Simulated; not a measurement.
# What each level gives and costs: LuMoClO4 (P1, 14 atoms in the cell)

Cell: a = 5.9400 Å, b = 6.5007 Å, c = 6.9401 Å, α = 73.47°, β = 77.85°, γ = 71.10°.

Program: an electronic-structure code, default PAW files made with PBE; each row names its functional.

Base settings: basis.ecutwfc = 420 eV; kpoints.mp_grid.grid = 2 2 2; hamiltonian.xc = hse06; hamiltonian.pseudopotentials = {kind: paw} (the program's default PAW files); scf.occupations.method = fixed.

Differences are taken from HSE06, a reference of convenience: it is no measurement, and no ranking of the functionals follows.

Core times come from one kind of shared machine and are given to one figure; runs under 30 s give none.

The starting cell comes from a database of computed structures (which also holds hypothetical and non-ambient phases and stackings), without a prior relaxation at this level. Its atoms were displaced at random from the sites of space group no. 2. Spin-orbit coupling is off. In the base run, with a pressure of about -5 GPa the cell is away from its equilibrium volume at this level. In the base run, forces exceed 1 eV/Å. The program's pressure includes its estimate of the finite-basis (Pulay) stress.

```tsv
level	gap on the mesh less reference (eV)	pressure less reference (GPa)	largest difference in the force on any atom (eV/Å)	core time / reference (rough)
PBEsol	-1.198	0.44	1.085	–
PBE0	0.763	-0.06	0.014	1.0
HSE06	0.000	0.00	0.000	1
```

PBEsol ran in under 30 s, against roughly 300 s for HSE06.

Keys are those of the program.
